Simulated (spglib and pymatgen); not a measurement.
DyInRh structure problem

DyInRh: hexagonal, a = 7.4531 Å, b = 7.4531 Å, c = 3.9310 Å, α = 90.00°, β = 90.00°, γ = 120.00°.

Problem. Compute d for (-2 3 2) and (312) and their interplanar angle.

Solution. d(-2 3 2) = 1.531 Å, d(312) = 1.323 Å, angle between normals 56.7°; both lie in the zone [4 10 -11].

Problem. Compute d for (121) and (2 1 -2) and their interplanar angle.

Solution. d(121) = 2.073 Å, d(2 1 -2) = 1.531 Å, angle between normals 85.2°; both lie in the zone [-5 4 -3].

Problem. Compute d for (130) and (-1 2 -1) and their interplanar angle.

Solution. d(130) = 1.790 Å, d(-1 2 -1) = 2.704 Å, angle between normals 58.5°; both lie in the zone [-3 1 5].

Structure: Materials Project mp-567588, relaxed with DFT. Analysis: spglib and pymatgen, 0.01 Å.
